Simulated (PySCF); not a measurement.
Gas-phase reaction: AlH₃.NH₃ + 2 N = AlH₃ + 3 NH

Computed with PySCF and rigid-rotor harmonic-oscillator thermochemistry at 1 bar. † marks an energy on the PBE0/def2-TZVP geometry and frequencies; other levels use their own. CCSD(T) freezes the core. 6-31G* has spherical d functions here. Open shells (unrestricted): N (multiplicity 4), NH (multiplicity 3); the rest are closed-shell singlets. B3LYP is the form with VWN-RPA correlation. Adducts (AlH₃.NH₃) have no counterpoise correction, and HF, PBE, BLYP, B3LYP and PBE0 lack dispersion. AlH₃.NH₃, AlH₃: computed as isolated molecules; such fragments, hydroxides, amides, oligomers or adducts are transient or little studied in the gas. CCSD(T) isn't extrapolated to the basis-set limit; its ΔH°(298 K) is 322.6 kJ in def2-SVP and 299.1 kJ in def2-TZVPP. The harmonic model lacks anharmonicity and excited electronic states, which grow with temperature; levels with a mode under 35 cm⁻¹ are left out.

ΔH° and ΔS° at 298 K: B3LYP/6-31G* 252 kJ, 174 J/K; CCSD(T)/def2-SVP† 323 kJ, 174 J/K; CCSD(T)/def2-TZVPP† 299 kJ, 174 J/K; HF/6-31G* 286 kJ, 174 J/K.

With the heat capacities included, give log10 K (1 bar) at 1000, 1200, 1600, 1800, 2000 K from B3LYP/6-31G*, CCSD(T)/def2-SVP†, CCSD(T)/def2-TZVPP†, HF/6-31G*.


```
T (K)  B3LYP/6-31G*  CCSD(T)/def2-SVP†  CCSD(T)/def2-TZVPP†  HF/6-31G*
-----  ------------  -----------------  -------------------  ---------
1000           -4.1               -7.8                 -6.6       -5.9
1200           -1.9               -5.0                 -4.0       -3.4
1600            0.7               -1.7                 -0.9       -0.4
1800            1.5               -0.6                  0.1        0.5
2000            2.2                0.3                  0.9        1.3
```
